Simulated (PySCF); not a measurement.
Gas-phase reaction: 2 GaH3 + 4 H + N2H2 = 2 GaH3.NH3

Computed with PySCF and rigid-rotor harmonic-oscillator thermochemistry at 1 bar. † marks an energy on the PBE0/def2-TZVP geometry and frequencies; other levels use their own. MP2 and CCSD(T) freeze the core. 6-31G* has spherical d functions here. Open shells (unrestricted): H (multiplicity 2); the rest are closed-shell singlets. B3LYP is the form with VWN-RPA correlation. Ga: all electrons, no relativistic terms. Adducts (GaH3.NH3) have no counterpoise correction, and HF, PBE, BLYP, B3LYP and PBE0 lack dispersion. GaH3, GaH3.NH3: computed as isolated molecules; such fragments, hydroxides, amides, oligomers or adducts are transient or little studied in the gas. MP2 isn't extrapolated to the basis-set limit; its ΔH°(298 K) is -1268.0 kJ in def2-SVP and -1311.0 kJ in def2-TZVPP. CCSD(T) isn't extrapolated to the basis-set limit; its ΔH°(298 K) is -1288.8 kJ in def2-SVP and -1333.0 kJ in def2-TZVPP. The harmonic model lacks anharmonicity and excited electronic states, which grow with temperature; levels with a mode under 35 cm⁻¹ are left out. Soft modes under 120 cm⁻¹ make the harmonic entropy rough for GaH3.NH3.

ΔH° and ΔS° at 298 K: B3LYP/6-31G* -1305 kJ, -546 J/K; CCSD(T)/def2-SVP† -1289 kJ, -546 J/K; MP2/def2-TZVPP† -1311 kJ, -546 J/K; PBE0/def2-TZVP -1304 kJ, -546 J/K; ωB97M-V/def2-TZVP† -1326 kJ, -546 J/K; ωB97X-V/def2-TZVP† -1320 kJ, -546 J/K.

### Question
With the heat capacities included, give log10 K (1 bar) at 800, 1000, 1400, 1600, 2500 K from B3LYP/6-31G*, CCSD(T)/def2-SVP†, MP2/def2-TZVPP†, PBE0/def2-TZVP, ωB97M-V/def2-TZVP†, ωB97X-V/def2-TZVP†.

### Answer
```tsv
T (K)	B3LYP/6-31G*	CCSD(T)/def2-SVP†	MP2/def2-TZVPP†	PBE0/def2-TZVP	ωB97M-V/def2-TZVP†	ωB97X-V/def2-TZVP†
800	56.1	55.0	56.5	56.0	57.4	57.0
1000	38.9	38.0	39.2	38.8	40.0	39.6
1400	19.2	18.6	19.4	19.2	20.0	19.8
1600	13.1	12.5	13.3	13.0	13.7	13.5
2500	-2.3	-2.7	-2.2	-2.4	-1.9	-2.0
```
